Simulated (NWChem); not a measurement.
A series in which one site is exchanged, each optimised at PBE0/def2-SVP with NWChem, gas phase unless a solvent is named. This build's default masses of Se (78.918 u) and Br (79.917 u) are each other's, which moves their modes by up to 0.6 %.

A: C=C(Cl)Br (C$_{2}$H$_{2}$BrCl; site = Cl)
B: C=CBr (C$_{2}$H$_{3}$Br; site = H)
C: C=C(Br)F (C$_{2}$H$_{2}$BrF; site = F)
D: C=C(Br)Br (C$_{2}$H$_{2}$Br$_{2}$; site = Br)

| quantity | A | B | C | D |
|---|---|---|---|---|
| dipole (D), PBE0/def2-SVP | 1.21 | 1.34 | 1.17 | ___ |
| highest harmonic frequency (cm⁻¹), PBE0/def2-SVP | 3305 | 3282 | 3324 | ___ |
| lowest singlet excitation, PBE/def2-SVPD, TDA (eV) | 4.98 | 5.62 | 5.36 | ___ |

Some entries are withheld; supply them.


- dipole (D), PBE0/def2-SVP, D: 1.19
- highest harmonic frequency (cm⁻¹), PBE0/def2-SVP, D: 3297
- lowest singlet excitation, PBE/def2-SVPD, TDA (eV), D: 4.63
